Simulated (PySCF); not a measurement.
Series GeXY, Y = methyl, computed as singlets and as triplets. Gas-phase values, no solvent. One relaxed conformer stands for each flexible species; it need not be the lowest. Strings in code marks are SMILES.

The HOMO–LUMO gap from two functionals at the same geometries (B3LYP-D3(BJ)/def2-TZVP), both in PySCF: PBE-D3(BJ)/def2-TZVP and B3LYP-D3(BJ)/def2-TZVP. B3LYP has the VWN-RPA correlation part, as in Gaussian. 

```csv
species,PBE-D3(BJ)/def2-TZVP (eV),B3LYP-D3(BJ)/def2-TZVP (eV)
"X = methyl, multiplicity 1 (`[Ge]([CH3])[CH3]` (lower singlet))",2.03,3.48
"X = fluoro, multiplicity 1 (`[CH3][Ge][F]` (lower singlet))",2.54,4.04
"X = chloro, multiplicity 1 (`[CH3][Ge][Cl]` (lower singlet))",2.32,3.78
"X = boryl, multiplicity 1 (`[Ge]([BH2])[CH3]` (lower singlet))",1.80,3.22
"X = mercapto, multiplicity 1 (`[CH3][Ge][SH]` (lower singlet; C–Ge–S–H torsion 0°))",2.67,4.07
"X = AlH2, multiplicity 1 (`[CH3][Ge][AlH2]` (singlet; the order of the spin states depends on the level))",1.11,2.46
```

Over these rows, drawn at random from the members with no instability flagged (it was tested for open shells, ions and some series alone), PBE minus B3LYP-D3(BJ): mean -1.43 eV, from -1.50 eV to -1.35 eV.
